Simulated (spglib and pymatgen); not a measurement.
Space group C2/c (No. 15); a = 11.890 Å, b = 6.263 Å, c = 11.998 Å, α = 90.00°, β = 101.60°, γ = 90.00°

```csv
atom,site,symmetry,x,y,z
Ta,4c,-1,0.2500,0.2500,0.0000
Tl,4e,2,0.0000,0.0806,0.2500
Cl,8f,1,0.4212,0.1037,0.1064
Cl,8f,1,0.2121,0.4058,0.1678
Cl,8f,1,0.1476,0.0588,0.5324
```

**Question.** Describe the stacking of atomic layers parallel to (100) and the surface mesh of an ideal cut.

**Answer.** Surface mesh 6.263 Å × 11.998 Å, angle 90.0°, area 75.15 Å². The stacking repeats (up to a lateral shift) every 5.824 Å. Layers (atoms within 0.1 Å grouped), per mesh:

```
layer  height (Å)  atoms  formal charge  gap to next (Å)
-----  ----------  -----  -------------  ---------------
1            0.00    Cl2             -2             0.80
2            0.80    Cl2             -2             0.75
3            1.55    Cl2             -2             0.44
4            1.99    Ta2            +10             0.44
5            2.43    Cl2             -2             0.75
6            3.19    Cl2             -2             0.80
7            3.99    Cl2             -2             0.92
8            4.91    Tl2             +2             0.92
```

With formal charges Ta +5, Tl +1, Cl -1: every repeat unit of whole layers carries a dipole, Tasker type III (polar); the ideal cut needs charge compensation.

Coordinates from mp-1208560 of the Materials Project (computed, not measured). Worked out with spglib and pymatgen to 0.01 Å.
